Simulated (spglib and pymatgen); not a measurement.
This cell was written in a non-standard basis with a shifted origin.

```
NaNiO2
1.0
   -1.42080     3.00088     4.80165
    0.00000     3.00088     0.00000
   -5.40214     3.00088     0.00000
Na Ni O
2 2 4
Direct
  0.51048   0.79782   0.88846
  0.01048   0.79782   0.88846
  0.51048   0.79782   0.38846
  0.01048   0.79782   0.38846
  0.27286   0.38521   0.58290
  0.77286   0.29679   0.58290
  0.74810   0.21043   0.19402
  0.24810   0.29885   0.19402
```

Reduce this cell to its standard setting and name the space group.

Monoclinic, point group 2/m, Pearson symbol mP8; the primitive cell holds 8 atoms. Sites, in one of the equivalent choices of origin:

Space group P2₁/c (No. 14); a = 5.4021 Å, b = 3.0009 Å, c = 5.0075 Å, α = 90.00°, β = 106.48°, γ = 90.00°

```csv
atom,site,symmetry,x,y,z
Na,2b,-1,0.5000,0.5000,0.5000
Ni,2c,-1,0.0000,0.0000,0.5000
O,4e,1,0.1944,0.9558,0.2376
```

The structure is the DFT-relaxed one (GGA, GGA+U or r2SCAN) of Materials Project entry mp-1274267. Worked out with spglib and pymatgen to 0.01 Å.
